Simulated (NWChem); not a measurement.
System: CH3Cl2ISi; SMILES C[Si](Cl)(Cl)I

Results from NWChem. Not confirmed as a minimum by frequencies. def2 effective core potentials on I; no spin-orbit coupling. Each level has its own optimisation.

| level | r C–Si (Å) | r C–H (Å) | r Cl–Si (Å) | r I–Si (Å) | dipole (D) |
|---|---|---|---|---|---|
| Hartree-Fock/STO-3G (all-electron, non-relativistic) | 1.859 | 1.083 | 2.088 | 2.436 | 3.06 |
| Hartree-Fock/3-21G (all-electron, non-relativistic) | 1.878 | 1.084 | ? | ? | ? |
| PBE-D3(BJ)/def2-SVP (core potentials) | 1.865 | 1.108 | 2.073 | 2.460 | 1.95 |

Q: Fill in the missing entries.

A: 
- Hartree-Fock/3-21G (all-electron, non-relativistic), r Cl–Si (Å): 2.156
- Hartree-Fock/3-21G (all-electron, non-relativistic), r I–Si (Å): 2.544
- Hartree-Fock/3-21G (all-electron, non-relativistic), dipole (D): 3.65
